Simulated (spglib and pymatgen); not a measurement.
TbNbO₄: tetragonal, a = 5.3869 Å, b = 5.3869 Å, c = 5.1163 Å, α = 90.00°, β = 90.00°, γ = 90.00°.

Q: Give the spacings of the planes (3 -2 1) and (321) and the angle between them.

A: d(3 -2 1) = 1.434 Å, d(321) = 1.434 Å, angle between normals 64.3°; both lie in the zone [-1 0 3].

Q: Give the spacings of the planes (-2 1 1) and (1 2 -2) and the angle between them.

A: d(-2 1 1) = 2.180 Å, d(1 2 -2) = 1.754 Å, angle between normals 107.0°; both lie in the zone [-4 -3 -5].

Q: Compute d for (100) and (2 2 -1) and their interplanar angle.

A: d(100) = 5.387 Å, d(2 2 -1) = 1.785 Å, angle between normals 48.5°; both lie in the zone [012].

Structure: Materials Project mp-780033, relaxed with DFT. (spglib and pymatgen; tolerance 0.01 Å.)
